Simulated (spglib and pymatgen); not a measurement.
## TbMgIn structure problem

```
CELL_PARAMETERS angstrom
      7.51864     0.00000     0.00000
     -3.75932     6.51133     0.00000
      0.00000     0.00000     4.67192
ATOMIC_POSITIONS crystal
  Tb 0.56746 0.00000 0.00000
  Tb 0.43254 0.43254 0.00000
  Tb 0.00000 0.56746 0.00000
  Mg 0.24234 0.00000 0.50000
  Mg 0.75766 0.75766 0.50000
  Mg 0.00000 0.24234 0.50000
  In 0.33333 0.66667 0.50000
  In 0.66667 0.33333 0.50000
  In 0.00000 0.00000 0.00000
```

Convert this structure to an XYZ file.


```xyz
9
Lattice="7.5186 0.0000 0.0000 -3.7593 6.5113 0.0000 0.0000 0.0000 4.6719" Properties=species:S:1:pos:R:3 pbc="T T T"
Tb     4.2665     0.0000     0.0000
Tb     1.6261     2.8164     0.0000
Tb    -2.1333     3.6949     0.0000
Mg     1.8221     0.0000     2.3360
Mg     2.8483     4.9334     2.3360
Mg    -0.9110     1.5780     2.3360
In     0.0000     4.3409     2.3360
In     3.7593     2.1704     2.3360
In     0.0000     0.0000     0.0000
```

Coordinates from mp-1205951 of the Materials Project (computed, not measured). Worked out with spglib and pymatgen to 0.01 Å.
